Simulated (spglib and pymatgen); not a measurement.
Hf$_{8}$Ni$_{21}$ in P-1

```cif
data_Hf8Ni21
_chemical_formula_sum 'Hf8 Ni21'
_space_group_name_H-M_alt 'P-1'
_space_group_IT_number 2
_space_group_name_Hall '-P 1'
_cell_length_a 6.40979
_cell_length_b 7.98550
_cell_length_c 8.52816
_cell_angle_alpha 75.130
_cell_angle_beta 68.126
_cell_angle_gamma 75.462
loop_
_atom_site_label
_atom_site_type_symbol
_atom_site_symmetry_multiplicity
_atom_site_Wyckoff_symbol
_atom_site_fract_x
_atom_site_fract_y
_atom_site_fract_z
_atom_site_occupancy
Hf1 Hf 2 i 0.75300 0.06300 0.46580 1
Hf2 Hf 2 i 0.43120 0.46340 0.25470 1
Hf3 Hf 2 i 0.06980 0.40330 0.81450 1
Hf4 Hf 2 i 0.24780 0.06220 0.10730 1
Ni1 Ni 1 g 0.00000 0.50000 0.50000 1
Ni2 Ni 2 i 0.51430 0.11750 0.25800 1
Ni3 Ni 2 i 0.09910 0.78280 0.34530 1
Ni4 Ni 2 i 0.30380 0.74540 0.04150 1
Ni5 Ni 2 i 0.86360 0.28890 0.15710 1
Ni6 Ni 2 i 0.11910 0.05380 0.84990 1
Ni7 Ni 2 i 0.48330 0.20610 0.77640 1
Ni8 Ni 2 i 0.31920 0.24270 0.54870 1
Ni9 Ni 2 i 0.09860 0.25840 0.34710 1
Ni10 Ni 2 i 0.28690 0.39060 0.02870 1
Ni11 Ni 2 i 0.31650 0.59900 0.53710 1
```

Do the factor-group analysis of the Γ-point phonons.

Point group -1, 29 atoms in the primitive cell, 87 modes. Γ = 42Ag + 45Au. Acoustic: 3Au. IR active: 42Au. Raman active: 42Ag. Silent: none. (Labels as in phonopy's character tables, standard setting.)

The structure is the DFT-relaxed one (GGA, GGA+U or r2SCAN) of Materials Project entry mp-27165. (spglib and pymatgen; tolerance 0.01 Å.)
